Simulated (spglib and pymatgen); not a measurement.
Data:

```xyz
14
Lattice="0.0000 5.7890 5.7890 5.7890 0.0000 5.7890 5.7890 5.7890 0.0000" Properties=species:S:1:pos:R:3 pbc="T T T"
Ho     7.2363     4.3418     4.3418
Ho     4.3418     4.3418     7.2363
Ho     4.3418     7.2363     4.3418
Ho     7.2363     7.2363     7.2363
Mg     2.8945     2.8945     2.8945
Mg     0.0000     0.0000     0.0000
Se     4.3968     7.1813     7.1813
Se     7.2913     7.2913    10.0758
Se     7.1813     4.3968     7.1813
Se    10.0758    10.0758    10.0758
Se     4.3968     4.3968     4.3968
Se     7.2913    10.0758     7.2913
Se     7.1813     7.1813     4.3968
Se    10.0758     7.2913     7.2913
```

### Question
Find the space group, the conventional cell and the occupied Wyckoff positions.

### Answer
Cubic, point group m-3m, Pearson symbol cF56, spinel structure; the primitive cell holds 14 atoms. Sites, in one of the equivalent choices of origin:

Space group Fd-3m, origin choice 1 (No. 227); a = b = c = 11.578 Å, α = β = γ = 90.00°

| atom | site | symmetry | x | y | z |
|---|---|---|---|---|---|
| Ho | 16c | .-3m | 0.1250 | 0.1250 | 0.1250 |
| Mg | 8b | -43m | 0.5000 | 0.5000 | 0.5000 |
| Se | 32e | .3m | 0.3702 | 0.3702 | 0.3702 |

Structure: Materials Project mp-1103791, relaxed with DFT. By spglib and pymatgen, symprec 0.01 Å.
